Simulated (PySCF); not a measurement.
Gas-phase reaction: GaH + NH3 → GaNH2 + 2 H

Computed with PySCF and rigid-rotor harmonic-oscillator thermochemistry at 1 bar. † marks an energy on the PBE0/def2-TZVP geometry and frequencies; other levels use their own. MP2 and CCSD(T) freeze the core. Open shells (unrestricted): H (multiplicity 2); the rest are closed-shell singlets. B3LYP is the form with VWN-RPA correlation. Ga: all electrons, no relativistic terms. GaH, GaNH2: computed as isolated molecules; such fragments, hydroxides, amides, oligomers or adducts are transient or little studied in the gas. MP2 isn't extrapolated to the basis-set limit; its ΔH°(298 K) is 308.2 kJ in def2-SVP and 324.8 kJ in def2-TZVPP. CCSD(T) isn't extrapolated to the basis-set limit; its ΔH°(298 K) is 340.6 kJ in def2-SVP and 357.2 kJ in def2-TZVPP. The harmonic model lacks anharmonicity and excited electronic states, which grow with temperature; levels with a mode under 35 cm⁻¹ are left out.

```json
[
 {"level": "B3LYP/def2-TZVP†", "ΔE electronic, kJ": "400", "ΔH°(298 K), kJ": "366", "ΔS°(298 K), J/K": "89", "ΔG°(1400 K), kJ": "216"},
 {"level": "BLYP/def2-TZVP†", "ΔE electronic, kJ": "392", "ΔH°(298 K), kJ": "358", "ΔS°(298 K), J/K": "89", "ΔG°(1400 K), kJ": "208"},
 {"level": "CCSD(T)/def2-SVP†", "ΔE electronic, kJ": "374", "ΔH°(298 K), kJ": "341", "ΔS°(298 K), J/K": "89", "ΔG°(1400 K), kJ": "190"},
 {"level": "CCSD(T)/def2-TZVPP†", "ΔE electronic, kJ": "391", "ΔH°(298 K), kJ": "357", "ΔS°(298 K), J/K": "89", "ΔG°(1400 K), kJ": "207"},
 {"level": "M06-2X/def2-TZVP†", "ΔE electronic, kJ": "378", "ΔH°(298 K), kJ": "344", "ΔS°(298 K), J/K": "89", "ΔG°(1400 K), kJ": "194"},
 {"level": "MP2/def2-SVP†", "ΔE electronic, kJ": "342", "ΔH°(298 K), kJ": "308", "ΔS°(298 K), J/K": "89", "ΔG°(1400 K), kJ": "158"},
 {"level": "MP2/def2-TZVPP†", "ΔE electronic, kJ": "359", "ΔH°(298 K), kJ": "325", "ΔS°(298 K), J/K": "89", "ΔG°(1400 K), kJ": "174"},
 {"level": "PBE/def2-SVP", "ΔE electronic, kJ": "359", "ΔH°(298 K), kJ": "327", "ΔS°(298 K), J/K": "89", "ΔG°(1400 K), kJ": "176"},
 {"level": "PBE0/def2-QZVP†", "ΔE electronic, kJ": "381", "ΔH°(298 K), kJ": "347", "ΔS°(298 K), J/K": "89", "ΔG°(1400 K), kJ": "197"},
 {"level": "ωB97M-V/def2-TZVP†", "ΔE electronic, kJ": "391", "ΔH°(298 K), kJ": "358", "ΔS°(298 K), J/K": "89", "ΔG°(1400 K), kJ": "207"}
]
```
ΔH° is lowest at MP2/def2-SVP† and highest at B3LYP/def2-TZVP†. No reference value is set beside these.
